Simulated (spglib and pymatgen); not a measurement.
**Rb$_{2}$CuH$_{4}$(Cl$_{2}$O)$_{2}$: a form to analyse**

Space group P4₂/mnm (No. 136); a = 7.7935 Å, b = 7.7935 Å, c = 8.0854 Å, α = 90.00°, β = 90.00°, γ = 90.00°

```tsv
atom	site	symmetry	x	y	z
Rb	4d	-4..	0.0000	0.5000	0.2500
Cu	2a	m.mm	0.0000	0.0000	0.0000
H	8j	..m	0.0732	0.0732	0.3171
Cl	4g	m.2m	0.2080	0.2080	0.5000
Cl	4f	m.2m	0.2062	0.2062	0.0000
O	4e	2.mm	0.0000	0.0000	0.2444
```

Primitive lattice vectors (Å):
```
7.7935  0.0000  0.0000
0.0000  7.7935  0.0000
0.0000  0.0000  8.0854
```

### Question
Give the reciprocal lattice vectors (with 2π) and the volume of the Brillouin zone.

### Answer
rows in 1/Å:
```
0.8062  0.0000  0.0000
0.0000  0.8062  0.0000
0.0000  0.0000  0.7771
```

Zone volume 0.5051 Å⁻³.

### Question
How many irreducible k-points remain of a Γ-centred 6×6×4 mesh, with time reversal?

### Answer
30 of 144.

The structure is the DFT-relaxed one (GGA, GGA+U or r2SCAN) of Materials Project entry mp-24559. (spglib and pymatgen; tolerance 0.01 Å.)
